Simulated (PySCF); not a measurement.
NaH, SMILES [NaH].

The structure is a stationary point at B3LYP-D3(BJ)/def2-TZVPD.

Two levels are set side by side: PBE/def2-TZVPD (PySCF) and ωB97X/def2-TZVPD (PySCF). Same geometry, gas phase. Differences are taken from unrounded values.

```json
[
 {"quantity": "orbital gap (eV)", "ωB97X": "7.35", "PBE": "2.44", "PBE minus ωB97X": "-4.91"},
 {"quantity": "highest occupied level (eV)", "ωB97X": "-7.29", "PBE": "-4.25", "PBE minus ωB97X": "3.04"},
 {"quantity": "lowest empty level (eV)", "ωB97X": "0.06", "PBE": "-1.80", "PBE minus ωB97X": "-1.87"},
 {"quantity": "dipole moment (D)", "ωB97X": "6.76", "PBE": "5.70", "PBE minus ωB97X": "-1.05"},
 {"quantity": "mean polarisability (bohr³)", "ωB97X": "36.4", "PBE": "47.7", "PBE minus ωB97X": "11.3"}
]
```

PBE's occupied levels lie high since its potential decays too fast outside the molecule; exact exchange lowers them and widens the gap. PBE's more diffuse valence density responds more strongly to a field. Differences between two approximate levels are no errors against the true value.

Rough cost on one machine, each run with all the roots and properties that it gave: ωB97X against PBE within a factor of 2.
